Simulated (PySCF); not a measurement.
Input for PySCF: R-M06-2X/def2-TZVPP on C2H6BBr (SMILES CCBBr), a point of a torsion scan.

```python
from pyscf import gto, dft

mol = gto.M(
    atom='''
    C    -1.22571535    0.51471142   -0.19063532
    C     0.05769115   -0.32301353   -0.04807081
    B     0.55088123   -0.63414719    1.41067757
    Br    2.10255758   -1.64283255    1.64829647
    H    -1.62921072    0.78594153    0.78200832
    H    -1.99494688   -0.03544428   -0.72635400
    H    -1.03415812    1.43419877   -0.73764658
    H     0.87096037    0.16921750   -0.59541025
    H    -0.07062393   -1.27151399   -0.58397926
    H    -0.00652472   -0.26478466    2.37347231
    ''',
    basis='def2-tzvpp',
    charge=0, spin=0, verbose=4, max_memory=1800)
mf = dft.RKS(mol, xc='m062x').density_fit(auxbasis='def2-universal-jkfit')
mf.grids.level = 4
mf.conv_tol = 1e-9
mf.max_cycle = 150
mf.kernel()
mf.dip_moment()
```

Output:

```
PySCF version 2.14.0

[INPUT] verbose = 4
[INPUT] num. atoms = 10
[INPUT] num. electrons = 58
[INPUT] charge = 0
[INPUT] spin (= nelec alpha-beta = 2S) = 0
[INPUT] symmetry False subgroup None
[INPUT] Mole.unit = angstrom
[INPUT] Symbol           X                Y                Z      unit          X                Y                Z       unit  Magmom
[INPUT]  1 C     -1.225715350000   0.514711420000  -0.190635320000 AA   -2.316266318175   0.972663616986  -0.360248544469 Bohr   0.0
[INPUT]  2 C      0.057691150000  -0.323013530000  -0.048070810000 AA    0.109020473311  -0.610407106229  -0.090840665486 Bohr   0.0
[INPUT]  3 B      0.550881230000  -0.634147190000   1.410677570000 AA    1.041014651864  -1.198364511763   2.665794257367 Bohr   0.0
[INPUT]  4 Br     2.102557580000  -1.642832550000   1.648296470000 AA    3.973257987328  -3.104503588021   3.114828900387 Bohr   0.0
[INPUT]  5 H     -1.629210720000   0.785941530000   0.782008320000 AA   -3.078762060005   1.485214241622   1.477781551931 Bohr   0.0
[INPUT]  6 H     -1.994946880000  -0.035444280000  -0.726354000000 AA   -3.769903236256  -0.066979981882  -1.372610129482 Bohr   0.0
[INPUT]  7 H     -1.034158120000   1.434198770000  -0.737646580000 AA   -1.954275616295   2.710242883488  -1.393950012922 Bohr   0.0
[INPUT]  8 H      0.870960370000   0.169217500000  -0.595410250000 AA    1.645876564650   0.319774730484  -1.125162304259 Bohr   0.0
[INPUT]  9 H     -0.070623930000  -1.271513990000  -0.583979260000 AA   -0.133459885540  -2.402813204653  -1.103560863826 Bohr   0.0
[INPUT] 10 H     -0.006524720000  -0.264784660000   2.373472310000 AA   -0.012329933839  -0.500370489386   4.485212630139 Bohr   0.0

nuclear repulsion = 206.054440909051
number of shells = 85
number of NR pGTOs = 337
number of NR cGTOs = 225
basis = def2-tzvpp
ecp = {}


******** <class 'pyscf.df.df_jk.DFRKS'> ********
method = DFRKS
initial guess = minao
damping factor = 0
level_shift factor = 0
DIIS = <class 'pyscf.scf.diis.CDIIS'>
diis_start_cycle = 1
diis_space = 8
diis_damp = 0
SCF conv_tol = 1e-09
SCF conv_tol_grad = None
SCF max_cycles = 150
direct_scf = False
XC library pyscf.dft.libxc version 7.1.2
    S. Lehtola, C. Steigemann, M. J. T. Oliveira, and M. A. L. Marques,  SoftwareX 7, 1–5 (2018)
XC functionals = m062x
    Y. Zhao and D. G. Truhlar,  Theor. Chem. Acc. 120, 215 (2008)
    Y. Zhao and D. G. Truhlar,  Theor. Chem. Acc. 120, 215 (2008)
radial grids:
    Treutler-Ahlrichs [JCP 102, 346 (1995); DOI:10.1063/1.469408] (M4) radial grids

becke partition: Becke, JCP 88, 2547 (1988); DOI:10.1063/1.454033
pruning grids: <function nwchem_prune>
grids dens level: 4
symmetrized grids: False
atomic radii adjust function: <function treutler_atomic_radii_adjust>
small_rho_cutoff = 0
Set gradient conv threshold to 3.16228e-05
Initial guess from minao.
tot grids = 209760
******** <class 'pyscf.df.df.DF'> ********
auxbasis = def2-universal-jkfit
init E= -2678.15695203942
  HOMO = -0.324328576632929  LUMO = -0.074211036930798  gap/eV = 6.80604
cycle= 1 E= -2678.85284454506  delta_E= -0.696  |g|= 0.313  |ddm|= 2.22
  HOMO = -0.325856571038475  LUMO = -0.0266352298887149  gap/eV = 8.14223
cycle= 2 E= -2678.86499180433  delta_E= -0.0121  |g|= 0.218  |ddm|=  0.4
  HOMO = -0.334521463627535  LUMO = -0.0183752146412672  gap/eV = 8.60278
cycle= 3 E= -2678.87559973434  delta_E= -0.0106  |g|= 0.0406  |ddm|= 0.151
  HOMO = -0.337699730356096  LUMO = -0.0196501977517833  gap/eV = 8.65457
cycle= 4 E= -2678.87602252476  delta_E= -0.000423  |g|= 0.00867  |ddm|= 0.0359
  HOMO = -0.337353803735891  LUMO = -0.01944383406612  gap/eV = 8.65077
cycle= 5 E= -2678.87603783983  delta_E= -1.53e-05  |g|= 0.00125  |ddm|= 0.00906
  HOMO = -0.337112776759028  LUMO = -0.0191689351973245  gap/eV = 8.65169
cycle= 6 E= -2678.87603828516  delta_E= -4.45e-07  |g|= 0.000634  |ddm|= 0.00195
  HOMO = -0.337189458099843  LUMO = -0.0192813625347981  gap/eV = 8.65072
cycle= 7 E= -2678.87603839715  delta_E= -1.12e-07  |g|= 0.000133  |ddm|= 0.000723
  HOMO = -0.337205162361762  LUMO = -0.0192678232411438  gap/eV = 8.65152
cycle= 8 E= -2678.87603840181  delta_E= -4.66e-09  |g|= 4.91e-05  |ddm|= 0.000184
  HOMO = -0.337201475265211  LUMO = -0.0192695120972317  gap/eV = 8.65137
cycle= 9 E= -2678.8760384024  delta_E= -5.91e-10  |g|= 6.28e-06  |ddm|= 5.75e-05
  HOMO = -0.337202204303317  LUMO = -0.0192693632674228  gap/eV = 8.65139
Extra cycle  E= -2678.87603840242  delta_E= -2.09e-11  |g|= 4.16e-06  |ddm|= 1.31e-05
converged SCF energy = -2678.87603840242
Dipole moment(X, Y, Z, Debye): -0.84471,  0.54462, -0.72332
```

Self-consistency was reached.

Cost: very roughly 30 core-seconds.
